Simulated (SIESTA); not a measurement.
Input and output of a self-consistent single point for Se (P3_121, 3 atoms in the cell) (SIESTA).

Level of theory: GGA PBEsol, numerical atomic orbitals DZP, PseudoDojo PBEsol standard norm-conserving potentials (rewritten from UPF to PSML) run with SIESTA.

```
CELL_PARAMETERS angstrom
      4.48815     0.00000     0.00000
     -2.24408     3.88685     0.00000
      0.00000     0.00000     4.96038
ATOMIC_POSITIONS crystal
  Se 0.21789 0.00000 0.33333
  Se 0.00000 0.21789 0.66667
  Se 0.78211 0.78211 0.00000
```

Reference input (self-consistent single point, DFT, GGA PBE, numerical atomic orbitals DZP, PseudoDojo PBE standard norm-conserving potentials (rewritten from UPF to PSML)): XC.functional = GGA; XC.authors = PBE; potentials = PseudoDojo PBE standard; PAO.BasisSize = DZP; PAO.EnergyShift = 0.01 Ry; MeshCutoff = 300 Ry; kgrid.MonkhorstPack = 5 5 4; OccupationFunction = FD; ElectronicTemperature = 20 meV; MaxSCFIterations = 150; SCF.Mixer.Method = Broyden; SCF.Mixer.Weight = 0.1. This run's input differs from it in these lines:

```diff
@@ -1,2 +1,2 @@
-# files in the folder: Se.psml (PseudoDojo PBE standard)
+# files in the folder: Se.psml (PseudoDojo PBEsol standard)
 SystemName  Se
@@ -23,3 +23,3 @@
 XC.functional                GGA
-XC.authors                   PBE
+XC.authors                   PBEsol
 PAO.BasisSize                DZP
```

Output (repeated stretches shortened):

```
        iscf     Eharris(eV)        E_KS(eV)     FreeEng(eV)     dDmax    Ef(eV) dHmax(eV)
   scf:    1    -9880.996886    -9880.766700    -9880.766700  0.487218 -3.316901  2.556663
   scf:    2    -9881.010647    -9880.890923    -9880.890923  0.024245 -2.955777  2.180418
   scf:    3    -9881.337156    -9881.174950    -9881.174950  0.123195 -3.477070  0.179353
   scf:    4    -9881.177512    -9881.176243    -9881.176243  0.002499 -3.514622  0.126909
   scf:    5    -9881.181386    -9881.179174    -9881.179174  0.008082 -3.622266  0.010917
   scf:    6    -9881.179189    -9881.179182    -9881.179182  0.000214 -3.622210  0.009228
   scf:    7    -9881.179210    -9881.179196    -9881.179196  0.000430 -3.623087  0.005644
   scf:    8    -9881.179213    -9881.179205    -9881.179205  0.000618 -3.623588  0.001241
   scf:    9    -9881.179206    -9881.179205    -9881.179205  0.000093 -3.624092  0.000967
SCF Convergence by DM+H criterion
max |DM_out - DM_in|         :     0.0000929152
max |H_out - H_in|      (eV) :     0.0009672050
SCF cycle converged after 9 iterations

Using DM_out to compute the final energy and forces

siesta: E_KS(eV) =            -9881.1792

siesta: E_KS - E_eggbox =     -9881.1792

siesta: Atomic forces (eV/Ang):
     1    2.135746    0.000040    0.000091
     2   -1.067838    1.849630   -0.000090
     3   -1.067909   -1.849670   -0.000001
   Tot   -0.000001   -0.000000    0.000001
   Max    2.135746
   Res    1.233087    sqrt( Sum f_i^2 / 3N )
   Max    2.135746    constrained

Stress tensor Voigt[x,y,z,yz,xz,xy] (kbar):      -31.34      -30.78      -83.94        0.00       -0.00        0.49
(Free)E + p*V (eV/cell)    -9878.5496
Target enthalpy (eV/cell)    -9881.1792

   [... lines left out ...]
siesta: FreeEng =     -9881.179205
   [... lines left out ...]
siesta:    -0.019561    0.000303   -0.000002
siesta:     0.000303   -0.019211    0.000001
siesta:    -0.000002    0.000001   -0.052393

siesta: Cell volume =         86.532760 Ang**3

siesta: Pressure (static):
siesta:                Solid            Molecule  Units
siesta:           0.00033097          0.00047027  Ry/Bohr**3
siesta:           0.03038852          0.04317811  eV/Ang**3
siesta:          48.68777392         69.17896196  kBar
```

The run converged in 9 iterations. Against the reference run the pressure goes from 7.44 to 4.87 GPa, the largest force goes from 2.257 to 2.136 eV/Å and the gap on the mesh goes from 1.274 to 1.233 eV.

The starting cell comes from a database of computed structures (which also holds hypothetical and non-ambient phases and stackings), without a prior relaxation at this level. Its lattice was rescaled by a random factor within 2.5 % of one. Values carry the incompleteness of an atom-centred basis. With a pressure of about 5 GPa the cell is away from its equilibrium volume at this level. Forces in this geometry exceed 1 eV/Å.
